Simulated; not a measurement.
# CaCl4 (built on the sites of a database entry of PbF4): following an unstable mode, part 2 of 2

Which phase does CaCl4 (built on the sites of a database entry of PbF4) fall into along its unstable mode, and how much energy does it gain?

DFT LDA, scalar-relativistic, plane waves, norm-conserving pseudopotentials.

So far. Step 4 (The mode frozen in, largest atomic shift 0.6 Å): The run ends at a pressure of -0.38 GPa, with forces up to 0.21 eV/Å. Step 5 (Energy along the mode, all amplitudes (two of the runs …): The lowest of the steps tried is the last one, at 0.6 Å, 67.0 meV/atom below the parent; the bottom of the well need not coincide with a step.

The structure was built from a prototype and need not be the compound's stable phase.

## (6) Relaxing from the distorted cell

Starting from the lowest point found, all atoms and the cell are let go, so that strain and other modes of the same symmetry can join in.

input.yaml reads:

```yaml
crystal:
  lattice:
    - [-2.6586673364, 2.6586673364, 4.1622433419]
    - [2.6586673364, -2.6586673364, 4.1622433419]
    - [2.6586673364, 2.6586673364, -4.1622433419]
  atoms:
    - { symbol: Ca, position: [0.0, 0.0, 0.0] }
    - { symbol: Cl, position: [0.3192346376, 0.3192346376, 0.0] }
    - { symbol: Cl, position: [0.6807653624, 0.6807653624, 0.0] }
    - { symbol: Cl, position: [0.5720765163, 0.0720765163, 0.5] }
    - { symbol: Cl, position: [-0.0720765163, 0.4279234837, 0.5] }
kpoints:
  mp_grid: { grid: [12, 12, 12] }
hamiltonian:
  xc: lda
  pseudopotentials: { kind: nc }
scf:
  occupations: { method: methfessel_paxton, width: 0.2 }
output:
  forces: true
  stress: true
  eigenvalues: true
relax:
  adjacent_minimum: "off"
  f_tol: 0.002
  max_steps: 120
  cell: { stress_tol: 0.03 }
```

Command:

```sh
$ dft run input.yaml --threads 4 --pin off --max-ram 14336MiB --backend cpu --events-out ev --progress --plain --runs-dir out
```

Numbers of over 12 decimals in the logs are rounded to 6 here.

Log:

```text
[...]
Crystal: 5 atoms, lattice volume = 117.683 Å³
Basis set: ecut = 979.609905 eV, 8153 PW (Γ)
Bands: 24, of which v1, the nominal top of the filled ones, is band 19 counted from 1 (18 counted from 0)
Symmetry: 8 space group operations
[...]
k-points: 163 of 1728 (time reversal used)
[...]
SCF iter   1: F=—  HF=-2847.781183 eV  |F-HF|=—  |Δ(HF+E_count)|=         —  Δρ=9.17e-2  dr2=2.29e1  ethr=3.10e-3  ⟨swp⟩=12.9  Hψ=33432  notcnv=0
[...]
SCF iter   9: F=-2842.884307 eV  HF=-2842.884307 eV  |F-HF|=6.23e-9  |Δ(HF+E_count)|=   1.52e-6  S|Δr|=    0.00e0  Δρ=4.44e-6  dr2=1.29e-8  ethr=2.63e-10  ⟨swp⟩=11.5  Hψ=32585  notcnv=0
SCF 1 converged in 9 iterations: F = -2842.884307 eV  dr2 = 1.29e-8
relax step   1: F+E_penalty+E_count = -2842.88430685 eV  Δ(F+E_penalty+E_count) = +0.000e0 eV  max|allowed force component| = 2.119e-1 eV/Å  Δτ_max = 0.0000 Å  P = -0.381 GPa  Ω = 117.683 Å³  (9 SCF iters, dr2 threshold 1.00e-7 eV, accepted)
Crystal: 5 atoms, lattice volume = 115.808 Å³
Basis set: ecut = 979.609905 eV, 8099 PW (Γ)
[...]
iter 1 solved again at ethr=5.62e-5 eV; its pass at ethr=3.10e-3 eV (dr2=2.13e-2 eV) is discarded
[...]
SCF iter   6: F=-2842.965004 eV  HF=-2842.965004 eV  |F-HF|=2.65e-8  |Δ(HF+E_count)|=   1.12e-6  S|Δr|=    0.00e0  Δρ=9.40e-6  dr2=5.36e-8  ethr=1.32e-9  ⟨swp⟩=11.0  Hψ=24207  notcnv=0
SCF 2 converged in 6 iterations: F = -2842.965004 eV  dr2 = 5.36e-8
relax step   2: F+E_penalty+E_count = -2842.96500368 eV  Δ(F+E_penalty+E_count) = -8.070e-2 eV  max|allowed force component| = 2.448e-1 eV/Å  Δτ_max = 0.0170 Å  P = +0.271 GPa  Ω = 115.808 Å³  energy of the carried Pulay correction = +1.593e-5 eV  (6 SCF iters, dr2 threshold 5.00e-7 eV, accepted)
Crystal: 5 atoms, lattice volume = 115.123 Å³
Basis set: ecut = 979.609905 eV, 8075 PW (Γ)
[...]
SCF iter   6: F=-2842.989394 eV  HF=-2842.989394 eV  |F-HF|=5.21e-8  |Δ(HF+E_count)|=   2.16e-7  S|Δr|=    0.00e0  Δρ=6.58e-6  dr2=6.21e-8  ethr=1.32e-9  ⟨swp⟩=8.7  Hψ=20349  notcnv=0
SCF 3 converged in 6 iterations: F = -2842.989394 eV  dr2 = 6.21e-8
relax step   3: F+E_penalty+E_count = -2842.98939380 eV  Δ(F+E_penalty+E_count) = -2.439e-2 eV  max|allowed force component| = 1.179e-1 eV/Å  Δτ_max = 0.0738 Å  P = +0.635 GPa  Ω = 115.123 Å³  energy of the carried Pulay correction = +2.181e-5 eV  (6 SCF iters, dr2 threshold 5.00e-7 eV, accepted)
[...]
relax step   4: F+E_penalty+E_count = -2842.99402488 eV  Δ(F+E_penalty+E_count) = -4.631e-3 eV  max|allowed force component| = 8.524e-2 eV/Å  Δτ_max = 0.0353 Å  P = -0.018 GPa  Ω = 116.606 Å³  energy of the carried Pulay correction = +9.119e-6 eV  (6 SCF iters, dr2 threshold 5.00e-7 eV, accepted)
[...]
relax step   5: F+E_penalty+E_count = -2842.99620321 eV  Δ(F+E_penalty+E_count) = -2.178e-3 eV  max|allowed force component| = 6.172e-3 eV/Å  Δτ_max = 0.0148 Å  P = -0.048 GPa  Ω = 116.853 Å³  energy of the carried Pulay correction = +7.022e-6 eV  (5 SCF iters, dr2 threshold 4.54e-7 eV, accepted)
[...]
relax step   6: F+E_penalty+E_count = -2842.99623415 eV  Δ(F+E_penalty+E_count) = -3.094e-5 eV  max|allowed force component| = 1.709e-3 eV/Å  Δτ_max = 0.0013 Å  P = +0.002 GPa  Ω = 116.716 Å³  energy of the carried Pulay correction = +8.183e-6 eV  (5 SCF iters, dr2 threshold 8.37e-9 eV, accepted)
[...]
SCF iter   1: F=—  HF=-2842.996183 eV  |F-HF|=—  |Δ(HF+E_count)|=         —  Δρ=3.53e-5  dr2=3.22e-7  ethr=1.61e-5  ⟨swp⟩=2.2  Hψ=38947  notcnv=0
eigensolver tolerance schedule: the retry pair's looser diagonalisation over-reported the residual by 19072.57 of it (diagonalisation noise at an unbounded share of the residual, at the tolerance the schedule requests for it); recorded, not acted on — ethr = c·dr2/N_el stays at c = 1.0e-1
SCF iter   2: F=—  HF=-2842.996298 eV  |F-HF|=—  |Δ(HF+E_count)|=   1.16e-4  S|Δr|=    0.00e0  Δρ=1.87e-5  dr2=4.68e-7  ethr=8.46e-10  ⟨swp⟩=4.7  Hψ=12119  notcnv=0
[...]
SCF iter   6: F=-2842.996298 eV  HF=-2842.996298 eV  |F-HF|=1.27e-11  |Δ(HF+E_count)|=  2.32e-11  S|Δr|=    0.00e0  Δρ=1.01e-7  dr2=1.51e-11  ethr=1.00e-12  ⟨swp⟩=10.8  Hψ=27744  notcnv=0
SCF 7 converged in 6 iterations: F = -2842.996298 eV  dr2 = 1.51e-11
relax step   7: F+E_penalty+E_count = -2842.99629811 eV  Δ(F+E_penalty+E_count) = -6.396e-5 eV  max|allowed force component| = 1.714e-3 eV/Å  Δτ_max = 0.0000 Å  P = +0.004 GPa  Ω = 116.716 Å³  stress off target by 5.47e-3 GPa  SCF on the basis re-selected at this cell (its energy is not comparable with the rows above)  (6 SCF iters)
basis re-selected at this cell: Δ(F+E_penalty+E_count) = -6.396e-5 eV, ΔP = +0.002 GPa vs the last step (what re-selecting the basis moved, of the pressure what is left beyond the Pulay correction that the steps carried, after the strain that the cell walked since its last selection, with what the two solves' SCF thresholds leave and, on support functions, any second-order correction that the steps lacked; it is no m [...]
SCF converged after 6 iterations
[...]
Free energy (F): -2842.996298 eV
[...]
Internal energy: -2842.993180 eV  (E = F + TS)
E sigma→0 (E₀):  -2842.995518 eV
Entropy (-TS):   -0.003118 eV (-0.624 meV/atom)
Fermi energy:    3.815587 eV
Step filling:    the computed levels leave a gap of 0.0027 eV = 0.0 smearing widths at the electron count; against every level under it full and every level over it empty, smearing changes F+E_penalty+E_count by -8.656 meV and its σ→0 estimate by -7.877 meV
[...]
--- Forces (eV/Å), atoms counted from 1 ---
  atom   1  Ca     0.00000000     0.00000000     0.00000000
  atom   2  Cl    -0.00000000     0.00000000    -0.00056425
  atom   3  Cl     0.00000000     0.00000000     0.00056425
  atom   4  Cl     0.00000000     0.00000000     0.00171392
  atom   5  Cl     0.00000000     0.00000000    -0.00171392
  max |Σ_I F_I| component: 2.78e-17 eV/Å
--- Stress (GPa, compression-positive) ---
        0.003280       0.000000      -0.000000
        0.000000       0.003280       0.000000
       -0.000000       0.000000       0.005471
  P = ⅓ Tr σ = 0.0040 GPa (0.040 kbar)
--- Band table (eV; the first three rows and the last of 163) ---
  k-point 0: bands = [... 15 lower, 2.3790, 2.3790, 3.2986, 4.4397, 4.4397, 7.7610, 8.8859, 9.3078, ... 1 higher]
  k-point 1: bands = [... 15 lower, 2.3103, 2.3941, 3.2873, 4.3135, 4.3635, 7.8869, 9.0168, 9.1483, ... 1 higher]
  k-point 2: bands = [... 15 lower, 2.1550, 2.4476, 3.2540, 4.0235, 4.1461, 8.2168, 8.9324, 9.0499, ... 1 higher]
  k-point 162: bands = [... 15 lower, 2.4457, 2.4457, 2.6099, 4.3200, 4.3200, 8.1155, 9.1763, 9.1763, ... 1 higher]
--- Relaxed structure (6 steps of the walk, 6 accepted, 1 SCFs on fresh bases) ---
  F+E_penalty+E_count = -2842.99629811 eV   max|allowed force component| = 1.714e-3 eV/Å   (the final SCF, on the basis selected at the relaxed cell)
  cell:  # Å, volume = 116.7164 Å³
    - [-2.579797, 2.579797, 4.384307]
    - [2.579797, -2.579797, 4.384307]
    - [2.579797, 2.579797, -4.384307]
  atoms:
    - { symbol: Ca, position: [0, 0, 0] }
    - { symbol: Cl, position: [0.323321, 0.323321, 0] }
    - { symbol: Cl, position: [0.676679, 0.676679, 0] }
    - { symbol: Cl, position: [0.583019, 0.083019, 0.5] }
    - { symbol: Cl, position: [-0.083019, 0.416981, 0.5] }
```

Elapsed: 4.6 min, on 4 threads of Arm Neoverse V1, shared host; peak memory 1.3 GiB; 18 min of CPU time.

Relaxation path:

| step | energy less that of the first step (eV) | largest force component (eV/Å) | pressure (GPa) | volume (Å³) |
| --- | --- | --- | --- | --- |
| 1 | 0.0000 | 0.2119 | -0.38 | 117.68 |
| 2 | -0.0807 | 0.2448 | 0.27 | 115.81 |
| 3 | -0.1051 | 0.1179 | 0.63 | 115.12 |
| 4 | -0.1097 | 0.0852 | -0.02 | 116.61 |
| 5 | -0.1119 | 0.0062 | -0.05 | 116.85 |
| 6 | -0.1119 | 0.0017 | 0.00 | 116.72 |
| 7* | -0.1120 | 0.0017 | 0.00 | 116.72 |

Relaxation steps marked * repeat the geometry before them on a plane-wave basis chosen anew for their cell, so energy and pressure can jump there.

The run keeps the 8 symmetry operations that it works with, so distortions that break them were not tested.

| conventional cell, symmetrised | before | after | change |
| --- | --- | --- | --- |
| a (Å) | 5.317 | 5.160 | -3.0 % |
| b (Å) | 5.317 | 5.160 | -3.0 % |
| c (Å) | 8.324 | 8.769 | +5.3 % |
| volume (Å³/atom) | 23.54 | 23.34 | -0.8 % |

The atoms that moved most (Å, as changes of fractional coordinates times the final cell):

| atom | dx | dy | dz | length |
| --- | --- | --- | --- | --- |
| Cl4 | 0.000 | 0.000 | 0.096 | 0.096 |
| Cl5 | 0.000 | 0.000 | -0.096 | 0.096 |
| Cl3 | 0.000 | 0.000 | -0.036 | 0.036 |
| Cl2 | 0.000 | 0.000 | 0.036 | 0.036 |

Final coordinates:

```xyz
5
Lattice="-2.5798 2.5798 4.3843 2.5798 -2.5798 4.3843 2.5798 2.5798 -4.3843" Properties=species:S:1:pos:R:3 pbc="T T T"
Ca    0.0000    0.0000    0.0000
Cl    0.0000    0.0000    2.8351
Cl    0.0000    0.0000    5.9335
Cl    0.0000    2.5798    0.7280
Cl    2.5798    0.0000   -0.7280
```

Numbers from this step:

- pressure: 0.004010 GPa
- volume per atom: 23.34 Å³

The distorted start has space group I-4m2; the relaxation ends in I-4m2.

## (7) The new phase in its own primitive cell

The relaxed structure is symmetrised, reduced to its primitive cell and relaxed tightly, as its phonons need.

input.yaml, the sections that differ from step 6:

```yaml
crystal:
  lattice:
    - [-2.5797968578, 2.5797968578, 4.3843074162]
    - [2.5797968578, -2.5797968578, 4.3843074162]
    - [2.5797968578, 2.5797968578, -4.3843074162]
  atoms:
    - { symbol: Ca, position: [0.0, 0.0, 0.0] }
    - { symbol: Cl, position: [0.3233214025, 0.3233214025, 0.0] }
    - { symbol: Cl, position: [0.6766785975, 0.6766785975, 0.0] }
    - { symbol: Cl, position: [0.583019045, 0.083019045, 0.5] }
    - { symbol: Cl, position: [0.916980955, 0.416980955, 0.5] }
kpoints:
  mp_grid: { grid: [10, 10, 10] }
relax:
  adjacent_minimum: "off"
  f_tol: 0.001
  max_steps: 60
  cell: { stress_tol: 0.01 }
# hamiltonian, scf, output: as in step 6
```

Log:

```text
[...]
Crystal: 5 atoms, lattice volume = 116.716 Å³
Basis set: ecut = 979.609905 eV, 8187 PW (Γ)
Bands: 24, of which v1, the nominal top of the filled ones, is band 19 counted from 1 (18 counted from 0)
Symmetry: 8 space group operations
[...]
k-points: 102 of 1000 (time reversal used)
[...]
cell:  # Å, volume = 116.6736 Å³
    - [-2.578150, 2.578150, 4.388299]
    - [2.578150, -2.578150, 4.388299]
    - [2.578150, 2.578150, -4.388299]
  atoms:
    - { symbol: Ca, position: [0, 0, 0] }
    - { symbol: Cl, position: [0.323939, 0.323939, 0] }
    - { symbol: Cl, position: [0.676061, 0.676061, 0] }
    - { symbol: Cl, position: [0.583764, 0.083764, 0.500000] }
    - { symbol: Cl, position: [0.916236, 0.416236, 0.5] }
[key lines of the parts left out:]
SCF converged after 10 iterations
Free energy (F): -2843.000691 eV
Fermi energy:    3.834152 eV
P = ⅓ Tr σ = 0.0007 GPa (0.007 kbar)
```

It took 2.5 min on 4 threads; peak memory 1 GiB; 9.8 min of CPU time.

Step by step:

| step | energy less that of the first step (eV) | largest force component (eV/Å) | pressure (GPa) | volume (Å³) |
| --- | --- | --- | --- | --- |
| 1 | 0.0000 | 0.0270 | -0.03 | 116.72 |
| 2 | -0.0001 | 0.0187 | -0.01 | 116.67 |
| 3 | -0.0002 | 0.0030 | -0.01 | 116.67 |
| 4 | -0.0003 | 0.0035 | 0.00 | 116.67 |
| 5 | -0.0003 | 0.0003 | 0.00 | 116.67 |
| 6* | -0.0003 | 0.0003 | 0.00 | 116.67 |

Relaxation steps marked * repeat the geometry before them on a plane-wave basis chosen anew for their cell, so energy and pressure can jump there.

Forces are held to the 8 operations that the run works with; a distortion that breaks them can't arise in this run.

| conventional cell, symmetrised | before | after | change |
| --- | --- | --- | --- |
| a (Å) | 5.160 | 5.156 | -0.1 % |
| b (Å) | 5.160 | 5.156 | -0.1 % |
| c (Å) | 8.769 | 8.777 | +0.1 % |
| volume (Å³/atom) | 23.34 | 23.33 | -0.0 % |

Final coordinates:

```xyz
5
Lattice="-2.5782 2.5782 4.3883 2.5782 -2.5782 4.3883 2.5782 2.5782 -4.3883" Properties=species:S:1:pos:R:3 pbc="T T T"
Ca    0.0000    0.0000    0.0000
Cl    0.0000    0.0000    2.8431
Cl    0.0000    0.0000    5.9335
Cl    0.0000    2.5782    0.7352
Cl    0.0000    2.5782    3.6531
```

This step gave:

- pressure: 6.52e-4 GPa
- volume per atom: 23.33 Å³

The largest force component left is 0.32 meV/Å and the pressure is 0.001 GPa, within the tolerances set. The cell now holds 23.33 Å³/atom.

## (8) Modes of the new phase, k-mesh 10×10×10

A relaxed structure may still be a saddle point, so its zone-centre modes are computed. No field response is asked, since the mesh shows no gap.

input.yaml, the sections that differ from step 7:

```yaml
crystal:
  lattice:
    - [-2.578150291, 2.578150291, 4.3882990975]
    - [2.578150291, -2.578150291, 4.3882990975]
    - [2.578150291, 2.578150291, -4.3882990975]
  atoms:
    - { symbol: Ca, position: [0.0, 0.0, 0.0] }
    - { symbol: Cl, position: [0.3239391705, 0.3239391705, 0.0] }
    - { symbol: Cl, position: [0.6760608295, 0.6760608295, 0.0] }
    - { symbol: Cl, position: [0.5837641663, 0.0837641663, 0.5] }
    - { symbol: Cl, position: [0.9162358337, 0.4162358337, 0.5] }
output:
  eigenvalues: true
phonons:
  method: dfpt
# kpoints, hamiltonian, scf: as in step 7
# relax: removed
```

Log:

```text
[...]
Crystal: 5 atoms, lattice volume = 116.674 Å³
Basis set: ecut = 979.609905 eV, 8171 PW (Γ), exchange–correlation on 120×120×120 points (8 copies of the dense FFT grid, shifted against one another)
Bands: 24, of which v1, the nominal top of the filled ones, is band 19 counted from 1 (18 counted from 0)
Symmetry: 8 space group operations
k-points: 171 of 1000 (irreducible under 4 space group operations, time reversal used)
[...]
SCF iter   1: F=—  HF=-2847.591283 eV  |F-HF|=—  |Δ(HF+E_count)|=         —  Δρ=9.39e-2  dr2=2.35e1  ethr=3.10e-3  ⟨swp⟩=12.9  Hψ=34497  notcnv=0
[...]
SCF iter  12: F=-2843.000691 eV  HF=-2843.000691 eV  |F-HF|=0.00e0  |Δ(HF+E_count)|=  2.82e-11  S|Δr|=    0.00e0  Δρ=6.16e-8  dr2=5.75e-12  ethr=1.00e-12  ⟨swp⟩=14.1  Hψ=33978  notcnv=0
SCF 1 converged in 12 iterations: F = -2843.000691 eV  dr2 = 5.75e-12
[...]
SCF converged after 12 iterations
[...]
Free energy (F): -2843.000691 eV
[...]
Internal energy: -2843.015242 eV  (E = F + TS)
E sigma→0 (E₀):  -2843.004329 eV
Entropy (-TS):   0.014551 eV (2.910 meV/atom)
Fermi energy:    3.834151 eV
[...]
--- Band table (eV; the first three rows and the last of 171) ---
  k-point 0: bands = [... 15 lower, 2.3956, 2.3956, 3.3128, 4.4763, 4.4763, 7.7649, 8.8778, 9.3135, ... 1 higher]
  k-point 1: bands = [... 15 lower, 2.2987, 2.4180, 3.2973, 4.2986, 4.3655, 7.9432, 9.0513, 9.1063, ... 1 higher]
  k-point 2: bands = [... 15 lower, 2.0990, 2.4951, 3.2531, 3.9285, 4.0566, 8.3811, 8.8644, 9.0192, ... 1 higher]
  k-point 170: bands = [... 15 lower, 2.4584, 2.4584, 2.6312, 4.3591, 4.3591, 8.1178, 9.1888, 9.1888, ... 1 higher]
[...]
ASR residual: 6.806e-5 → 0.000e0 eV/Å²; symmetrization residual: 4.575e-6 eV/Å²
  ASR residual per site (eV/Å²): 6.81e-5 4.19e-5 4.19e-5 4.01e-5 4.01e-5
[...]
```

Run time: 6.6 min. Hardware: 4 threads; peak memory 4.9 GiB; 26 min of CPU time.

Numbers from this step:

| Item | Value |
| --- | --- |
| sum-rule residual before enforcement | 6.81e-5 eV/Å² |
| point group | -42m |
| highest optical mode at the zone centre (no LO-TO term) | 270.7 cm⁻¹ |
| lowest optical zone-centre mode | 45.65 cm⁻¹ |

Patterns of degenerate modes are one choice out of their space. The modes at Γ (shares of kinetic energy by element, %):

| mode | frequency (cm⁻¹) | symmetry | Ca % | Cl % |
| --- | --- | --- | --- | --- |
| 1 | 0.0 | acoustic | 22 | 78 |
| 2 | 0.0 | acoustic | 22 | 78 |
| 3 | 0.0 | acoustic | 22 | 78 |
| 4 | 45.6 | B2 | 1 | 99 |
| 5 | 53.4 | E | 30 | 70 |
| 6 | 53.4 | E | 30 | 70 |
| 7 | 106.2 | E | 7 | 93 |
| 8 | 106.2 | E | 7 | 93 |
| 9 | 149.0 | B2 | 77 | 23 |
| 10 | 191.2 | A1 | 0 | 100 |
| 11 | 209.0 | E | 6 | 94 |
| 12 | 209.0 | E | 6 | 94 |
| 13 | 216.9 | A1 | 0 | 100 |
| 14 | 270.7 | E | 35 | 65 |
| 15 | 270.7 | E | 35 | 65 |

Displacements in mode 4 (45.6 cm⁻¹), the largest set to 1:
```
Ca1  0.00  0.00 -0.13
Cl2  0.00  0.00 -0.92
Cl3  0.00  0.00 -0.92
Cl4  0.00  0.00  1.00
Cl5  0.00  0.00  1.00
```

Displacements in mode 6 (53.4 cm⁻¹), the largest set to 1:
```
Ca1 -0.81  0.03  0.00
Cl2 -0.01 -0.02  0.00
Cl3  0.58  0.00  0.00
Cl4  1.00  0.02  0.00
Cl5 -0.65 -0.03  0.00
```

Before it was imposed, the acoustic sum rule was missed by 6.8e-5 eV/Å². Small misses are needed for a sound result but don't prove that mesh and cutoff are converged. The lowest optical mode is real, 45.6 cm⁻¹.

## (9) Outcome

* unstable mode of the parent: q = (0, 0, 0), 97i cm⁻¹
* depth at the lowest point sampled: 67.0 meV/atom
* largest atomic shift at that point: 0.6 Å
* space group reached (within 0.01 Å): I-4m2
* energy gained over the parent (first relaxation, on the mesh of the frozen mode): 88.6 meV/atom
* volume per atom, phase reached: 23.3 Å³
* lowest optical zone-centre mode, phase reached: 45.6 cm⁻¹
* highest optical mode at the zone centre (no LO-TO term), phase reached: 271 cm⁻¹

In words: Along this mode the structure falls into I-4m2, 88.6 meV/atom below the parent. At the parent's cell the well is 67.03 meV/atom deep on the steps tried, with its lowest point at a shift of 0.6 Å. That is the last step tried, so the steps alone don't bracket the bottom of the well. Relaxing atoms and cell changes the gain by +21.56 meV/atom against the lowest step (energies at zero smearing). The new phase has no imaginary mode at the zone centre of its cell; other wavevectors were not checked. Of the 2 patterns followed to their end from this parent, this one ends 214 meV/atom above the lowest, C2/m. Each path keeps the symmetry of its pattern, so a lower phase may lie along a pattern not tried. With no gap, or one that is small against the smearing, the frequencies hang on the k mesh and the smearing, most of all near Kohn anomalies. A semilocal functional can close a gap that the real compound would have, so the metallic treatment may be an artefact of the level. The starting cell was built on a prototype and not taken from a measurement, so the phase need not exist.

[Logs are printed without paths, hosts, clocks, repeated set-up lines and the standing remarks that a program may print on its own settings, such as how far it seeks lower states.]

[Hosts, paths, dates, database ids (printed as entryN), source tags and the programs' standing remarks are cut or masked in the printed files.]
